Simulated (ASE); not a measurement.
Pair distribution function (Ga-N) of GaN (wurtzite), cell Ga48N48, with the crystal as the starting point [in the run: it stayed crystalline; mean temperature 304 K (target 300 K); density 5.92 g/cm³, volume +3 % from the start crystal's], from MD at 304 K. Calculation: ASE with the machine-learned potential CHGNet 0.3.0. Volume per atom 11.75 Å³, mean pressure -0.1 GPa. 

```
r (Å)  g(r)
-----  ----
1.18   0.00
1.22   0.00
1.26   0.00
1.30   0.00
1.34   0.00
1.38   0.00
1.42   0.00
1.46   0.00
1.50   0.00
1.54   0.00
1.58   0.00
1.62   0.00
1.66   0.00
1.70   0.00
1.74   0.00
1.78   0.02
1.82   0.28
1.86   2.18
1.90   6.99
1.94   12.4
1.98   12.7
2.02   8.24
2.06   3.65
2.10   1.36
2.14   0.31
2.18   0.07
2.22   0.01
2.26   0.00
2.30   0.00
2.34   0.00
2.38   0.00
2.42   0.00
2.46   0.00
2.50   0.00
2.54   0.00
2.58   0.00
2.62   0.00
2.66   0.00
2.70   0.00
2.74   0.00
2.78   0.00
2.82   0.00
2.86   0.00
2.90   0.00
2.94   0.00
2.98   0.01
3.02   0.03
3.06   0.09
3.10   0.20
3.14   0.40
3.18   0.57
3.22   0.76
3.26   0.75
3.30   0.68
3.34   0.49
3.38   0.27
3.42   0.12
3.46   0.06
3.50   0.07
3.54   0.21
3.58   0.61
3.62   1.22
3.66   2.29
3.70   3.60
3.74   4.54
3.78   5.13
3.82   4.54
3.86   3.36
3.90   2.10
3.94   1.09
3.98   0.49
4.02   0.16
4.06   0.04
4.10   0.01
4.14   0.00
4.18   0.00
4.22   0.00
4.26   0.01
4.30   0.03
4.34   0.10
4.38   0.25
4.42   0.55
4.46   1.03
4.50   1.64
4.54   2.10
4.58   2.30
4.62   2.07
4.66   1.55
4.70   1.00
4.74   0.62
```

State where the first shell ends and the number of neighbours in it.

g is nil from 2.3 to 2.9 Å, so any cut there serves; 4.0 N round each Ga and 4.0 Ga round each N in the shell, from n = 4πρ∫r²g(r)dr.
